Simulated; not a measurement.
Output of an unnamed-code run (abridged):

```
WARN dft: RAYON_NUM_THREADS=1 ignored (pool sized by the plan → 1); use --threads N
Pseudopotentials: kind: paw
Pseudopotential: Ag, paw, valence charge 19
Pseudopotential: O, paw, valence charge 6
Pseudopotential: V, paw, valence charge 13
Crystal: 10 atoms, lattice volume = 98.148 Å³
Basis set: ecut = 420.4159175005146 eV, 1899 PW (Γ), exchange–correlation on 80×80×80 points (8 copies of the dense FFT grid, shifted against one another)
Bands: 63, of which v1, the nominal top of the filled ones, is band 50 counted from 1 (49 counted from 0)
Symmetry: 6 space group operations
Space group: R-3 (ITA 148), of the structure as read, at distance tolerance 4.6e-5 Å
Magnetic group: BNS 148.17 (UNI 1247), of the structure as read, at distance tolerance 4.6e-5 Å
k-points: 23 of 125
Initial density: superposition of atomic densities (chi_scale 0.1, normalization cell, long waves kept (reshape's long-wave potential 0.02 eV rms))
Starting moments: Σ|m| = 4 μB on 2 of 10 sites
Initial wavefunctions: pseudopotential atomic-orbital guess
Eigensolver: davidson
Functional: x = pbe(κ = 0.804, μ = 0.2195149727645171), c = pbe(β = 0.06672455060314922)
SCF iter   1: F=—  HF=-24410.465214 eV  |F-HF|=—  |Δ(HF+E_count)|=         —  Δρ=8.96e-2 (↑8.96e-2 ↓7.04e-2)  dr2=4.38e0  dr2_m=4.66e0  M=0.000 μB ∫|m|=0.598 μB  β_m=0.30  ethr=3.10e-3  ⟨swp⟩=5.5  Hψ=9383  notcnv=0
Mixer restart at iter 1: flushing history
all-band conjugate gradients solve this SCF's bands
preconditioner: auto → Resta (q_TF=auto, 2.737 Å⁻¹)
spin=Collinear: Resta preconditioning applied to the charge; magnetization (m = ρ↑ − ρ↓) channel mixes plain (no charge-response kernel on spin).
SCF iter   2: F=—  HF=-24408.083437 eV  |F-HF|=—  |Δ(HF+E_count)|=    2.38e0  Δρ=5.62e-2 (↑4.91e-2 ↓5.62e-2)  dr2=1.13e0  dr2_m=2.18e0  M=0.010 μB ∫|m|=0.672 μB  β_m=0.51  ethr=3.10e-3  ⟨swp⟩=3.0  Hψ=5776  notcnv=0  defer=140
   [... lines left out ...]
SCF iter  14: F=—  HF=-24408.021467 eV  |F-HF|=—  |Δ(HF+E_count)|=   6.44e-8  S|Δr|=    0.00e0  Δρ=7.56e-6 (↑7.56e-6 ↓1.91e-6)  dr2=1.04e-7  dr2_m=9.47e-9  M=-0.000 μB ∫|m|=0.000 μB  β_m=0.91  ethr=1.00e-10  ⟨swp⟩=9.8  Hψ=9193  notcnv=0
SCF iter  15: F=—  HF=-24408.021467 eV  |F-HF|=—  |Δ(HF+E_count)|=   3.86e-9  S|Δr|=    0.00e0  Δρ=3.86e-6 (↑3.86e-6 ↓1.16e-6)  dr2=2.60e-8  dr2_m=2.03e-9  M=-0.000 μB ∫|m|=0.000 μB  β_m=0.91  ethr=1.00e-10  ⟨swp⟩=3.0  Hψ=6644  notcnv=0
SCF iter  16: F=—  HF=-24408.021467 eV  |F-HF|=—  |Δ(HF+E_count)|=  3.35e-10  S|Δr|=    0.00e0  Δρ=1.49e-6 (↑6.88e-7 ↓1.49e-6)  dr2=7.19e-9  dr2_m=1.54e-10  M=-0.000 μB ∫|m|=0.000 μB  β_m=0.95  ethr=2.60e-11  ⟨swp⟩=2.5  Hψ=6025  notcnv=0
SCF iter  17: F=-24408.021467 eV  HF=-24408.021467 eV  |F-HF|=2.47e-9  |Δ(HF+E_count)|=  2.91e-11  S|Δr|=    0.00e0  Δρ=8.21e-7 (↑5.03e-7 ↓8.21e-7)  dr2=2.61e-9  dr2_m=2.43e-11  M=-0.000 μB ∫|m|=0.000 μB  ethr=7.19e-12  ⟨swp⟩=2.0  Hψ=5291  notcnv=0
SCF 1 converged in 17 iterations: F = -24408.021467 eV  dr2 = 2.61e-9
WARN: the starting moments were not kept: the SCF closed with an absolute magnetisation of 2.5e-5 μB, where they sum to 4 μB in size (2 sites) …
Stability not checked (fill_not_monotonic)
SCF converged after 17 iterations
Magnetization: -0.0000 μB (50.0000 up, 50.0000 down)
Absolute magnetization: 0.0000 μB (∫|ρ↑−ρ↓|, with the PAW one-centre terms)
Spin contamination: 0.0000 ħ² per cell (⟨S²⟩ above its minimum at these occupations)
Per-site moments (μB) at R_I (Å): [(-2.2408602547830274e-6, 0.8372921644068826), (-2.2408602547756306e-6, 0.837292164406883), (-1.2572651679988452e-6, 0.7553269002603679), (-1.257265168028325e-6, 0.755326900260368), (-1.2572651679505609e-6, [...]
Free energy (F): -24408.021467 eV
Harris-Foulkes:  -24408.021467 eV  (|F-HF|=2.47e-9)
Internal energy: -24408.031651 eV  (E = F + TS)
E sigma→0 (E₀):  -24408.024013 eV
Entropy (-TS):   0.010183 eV (1.018 meV/atom)
Fermi energy:    14.523434 eV
Step filling:    the computed levels leave a gap of 0.5890 eV = 2.9 smearing widths
--- Per-component energies (eV) ---
  E_band       = -800.400786
  E_kinetic    = 2794.028491
  E_local      = -8618.411242  (includes V_loc(G=0)·N_el)
   [... lines left out ...]
--- Stress (GPa, compression-positive) ---
       31.377949      -0.000000      -0.000000
        0.000000      31.377949      -0.000000
        0.000000      -0.000000      36.185096
  P = ⅓ Tr σ = 32.9803 GPa (329.803 kbar)
  The stress holds the Pulay correction. Without it, at fixed plane waves, as pw.x and ABINIT print it: P = 32.2177 GPa
--- Band table (eV; the first three rows and the last of 46) ---
  k-point 0 ↑: bands = ["-76.9681", "-76.9606", "-51.2619", "-51.2247", "-40.5374", "-40.5374", "-40.5119", "-40.5044", "-40.4850", "-40.4850", "-25.2031", "-25.2031", "-25.1525", "-25.0971", "-25.0225", "-25.0225", "-6.1288", "-4.6677", "-4.6677", [...]
  k-point 1 ↑: bands = ["-76.9675", "-76.9612", "-51.2588", "-51.2279", "-40.5388", "-40.5349", "-40.5101", "-40.5066", "-40.4872", "-40.4836", "-25.2094", "-25.1968", "-25.1417", "-25.1062", "-25.0311", "-25.0163", "-5.9631", "-4.6749", "-4.6627", [...]
  k-point 2 ↑: bands = ["-76.9660", "-76.9627", "-51.2516", "-51.2351", "-40.5410", "-40.5295", "-40.5117", "-40.5059", "-40.4918", "-40.4815", "-25.2184", "-25.1826", "-25.1257", "-25.1193", "-25.0495", "-25.0073", "-5.5423", "-4.9722", "-4.6693", [...]
  k-point 22 ↓: bands = ["-76.9675", "-76.9612", "-51.2587", "-51.2279", "-40.5389", "-40.5350", "-40.5105", "-40.5062", "-40.4871", "-40.4836", "-25.2097", "-25.1975", "-25.1443", "-25.1042", "-25.0307", "-25.0160", "-5.5115", "-5.0758", "-4.6634", [...]
```

The structure:

```xyz
10
Lattice="2.4854 1.4349 4.5867 -2.4854 1.4349 4.5867 0.0000 -2.8699 4.5867" Properties=species:S:1:pos:R:3 pbc="T T T"
Ag     0.0000     0.0000     4.8899
Ag     0.0000     0.0000     8.8701
O     -0.8469    -1.6038     7.9587
O      1.8124     0.0685     7.9587
O     -0.9655     1.5353     7.9587
O      0.8469     1.6038     5.8013
O     -1.8124    -0.0685     5.8013
O      0.9655    -1.5353     5.8013
V      0.0000     0.0000     2.0145
V      0.0000     0.0000    11.7455
```
Moments meant for the start (each program seeds them in its own way; μB, in the order of the atoms Ag Ag O O O O O O V V): 0.0 0.0 0.0 0.0 0.0 0.0 0.0 0.0 2.0 2.0.

Q: Reconstruct the input of this run.

A: Other spellings and defaults could give the same log, and not every line can be read from it. The input that was run (DFT, PBE, plane waves, default PAW files):

Input for the unnamed code:
```yaml
crystal:
  lattice:
    - [2.485402, 1.434947, 4.586658]
    - [-2.485402, 1.434947, 4.586658]
    - [0.000000, -2.869895, 4.586658]
  atoms:
    - { symbol: Ag, position: [0.355370, 0.355370, 0.355370] }
    - { symbol: Ag, position: [0.644630, 0.644630, 0.644630] }
    - { symbol: O, position: [0.221740, 0.562490, 0.950950] }
    - { symbol: O, position: [0.950950, 0.221740, 0.562490] }
    - { symbol: O, position: [0.562490, 0.950950, 0.221740] }
    - { symbol: O, position: [0.778260, 0.437510, 0.049050] }
    - { symbol: O, position: [0.049050, 0.778260, 0.437510] }
    - { symbol: O, position: [0.437510, 0.049050, 0.778260] }
    - { symbol: V, position: [0.146400, 0.146400, 0.146400], spin: 2.0 }
    - { symbol: V, position: [0.853600, 0.853600, 0.853600], spin: 2.0 }
basis:
  ecutwfc: 30.9 Ry
kpoints:
  mp_grid: { grid: [5, 5, 5] }
hamiltonian:
  xc: pbe
  pseudopotentials: { kind: paw }
magnetization:
  spin_polarized: true
scf:
  occupations: { method: methfessel_paxton, width: 0.0147 Ry }
output:
  forces: true
  eigenvalues: true
  stress: true
```

The starting cell was generated: these elements placed on a structure prototype, without a prior relaxation; it need not be a known phase or ordering of this composition. The starting moments vanished: the run ended non-magnetic, which need not be the lowest state. The program warned that a starting moment was not kept. With a pressure of about 33 GPa the cell is away from its equilibrium volume at this level. Forces in this geometry exceed 1 eV/Å. The unnamed code's pressure includes its estimate of the finite-basis (Pulay) stress. Without the estimate this run gives 32.22 GPa.

The unnamed code is a quantum-chemistry and plane-wave program.
